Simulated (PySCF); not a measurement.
Input for PySCF: R-B3LYP/6-31G* on CH3Br (SMILES CBr) with ghost functions, monomers drawn apart or pushed together.

```python
from pyscf import gto, scf, dft, mp
from pyscf.data.elements import chemcore

mol = gto.M(
    atom='''
    C    -1.01395476    0.92680750    4.02565024
    Br   -0.85364382   -1.01390630    3.81479944
    H    -0.84883121    1.36966130    3.04948421
    H    -0.25944642    1.24135455    4.73799851
    H    -2.01300475    1.13400060    4.39258667
    ghost-As   -0.16200513    0.17629576   -0.31535778
    ghost-H   -1.20082346   -0.91808891   -0.51505773
    ghost-H    0.96449427   -0.83068732   -0.13223707
    ghost-H    0.09795560    0.29750990   -1.81486621
    ''',
    basis='6-31g*',
    cart=True,
    charge=0, spin=0, verbose=3, max_memory=1800)
mf = dft.RKS(mol, xc='b3lyp')
mf.conv_tol = 1e-8
mf.max_cycle = 100
mf.kernel()
if not mf.converged:
    mf = mf.newton().run(mf.mo_coeff, mf.mo_occ)
```

**Question.** Predict the final total energy.

**Answer.** -2613.7957 hartree.
